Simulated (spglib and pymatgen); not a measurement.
**SrGe3Pd in I4mm**

Space group I4mm (No. 107); a = 4.4816 Å, b = 4.4816 Å, c = 10.2896 Å, α = 90.00°, β = 90.00°, γ = 90.00°

| atom | site | symmetry | x | y | z |
|---|---|---|---|---|---|
| Sr | 2a | 4mm | 0.0000 | 0.0000 | 0.9986 |
| Ge | 2a | 4mm | 0.0000 | 0.0000 | 0.3997 |
| Ge | 4b | 2mm. | 0.0000 | 0.5000 | 0.2531 |
| Pd | 2a | 4mm | 0.0000 | 0.0000 | 0.6431 |

All Ge atoms are moved by 0.15 Å along [111], the rest is kept.

**Question.** What space group results, and how do the sites split?

**Answer.** Monoclinic, point group m (order 2, from 8), Pearson symbol mS10. (No energy is implied.) Sites in one of the equivalent settings:

Space group Cm (No. 8); a = 6.3379 Å, b = 6.3379 Å, c = 6.0425 Å, α = 90.00°, β = 121.63°, γ = 90.00°

```json
[
 {"atom": "Sr", "site": "2a", "symmetry": "m", "x": "0.0014", "y": "0.0000", "z": "0.0028"},
 {"atom": "Ge", "site": "2a", "symmetry": "m", "x": "0.1003", "y": "0.5000", "z": "0.1758"},
 {"atom": "Ge", "site": "4b", "symmetry": "1", "x": "0.4969", "y": "0.2500", "z": "0.4689"},
 {"atom": "Pd", "site": "2a", "symmetry": "m", "x": "0.3569", "y": "0.0000", "z": "0.7138"}
]
```

Coordinates from mp-978987 of the Materials Project (computed, not measured). By spglib and pymatgen, symprec 0.01 Å.
